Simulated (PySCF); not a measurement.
Vertical excitations of a molecule C4H5BO2 from TDA-CAM-B3LYP/def2-SVPD (PySCF), as energy in eV (oscillator strength): 5.77 (0.307), 6.33 (0.020), 7.03 (0.000), 7.10 (0.004), 7.28 (0.120), 7.53 (0.435), 7.56 (0.005), 7.69 (0.035), 8.08 (0.005), 8.23 (0.001). Lowest triplet (TDA): 3.84 eV. Geometry: ωB97X-D3(BJ)/def2-SVP. The values are those of a single conformer.

Q: Identify the compound among the candidates.
A. C#C[C@H]1OCB1O
B. CC#CB(O)C=O
C. C=CB1OC=CO1
D. C#CB(C=O)OC

A: C, C=CB1OC=CO1
